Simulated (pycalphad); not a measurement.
**Effect of Al content in Zn-Al**

Source of the numbers: pycalphad with the COST 507 light-alloy database (1999); pressure 1 atm. The database dates from 1999; later assessments differ in places, in temperatures and in the compounds included. Amounts are mole fractions of atoms.

```
alloy            liquidus (°C)  first solid  solidus (°C)          phases at 97 °C
---------------  -------------  -----------  ------------  -----------------------
Zn-2.1Al (at.%)            412     hcp (Zn)           394  hcp (Zn) 0.98, fcc 0.02
Zn-2.8Al (at.%)            409     hcp (Zn)           385  hcp (Zn) 0.97, fcc 0.03
Zn-4.2Al (at.%)            404     hcp (Zn)           381  hcp (Zn) 0.96, fcc 0.04
Zn-5.6Al (at.%)            400     hcp (Zn)           381  hcp (Zn) 0.94, fcc 0.06
Zn-8.4Al (at.%)            391     hcp (Zn)           381  hcp (Zn) 0.92, fcc 0.08
```
